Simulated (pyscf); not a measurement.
Structures and frequencies: ωB97X-D3(BJ)/def2-SVP in PySCF.

### Question
For the elementary gas-phase step I–SiH₂–I + ammonia (NH₃) -> H₂N–SiH(I)–I + hydrogen (H₂) (singlet surface; H–Si, H–N broken, N–Si, H–H formed), what barrier and reaction energy does B3LYP-D3(BJ)/def2-TZVP give, measured from the separated reactants?

### Answer
ΔE‡ = 147.6 kJ/mol, ΔE = -42.6 kJ/mol. ωB97M-D3(BJ)/def2-TZVP gives 148.7 kJ/mol and -41.1 kJ/mol. Zero-point energy shifts the barrier by -4.0 kJ/mol. It is a four-centre exchange, with an imaginary mode of 1566i cm⁻¹. On the reactant side the descent ends in a complex, 27.7 kJ/mol under the separated species and 175.0 kJ/mol under the saddle at ωB97X-D3(BJ)/def2-TZVP. At the saddle there is also a short H–Si contact that neither side keeps. One saddle was located; it need not be the lowest between these sides. Elements past Kr carry the def2 core potentials, without spin-orbit coupling.
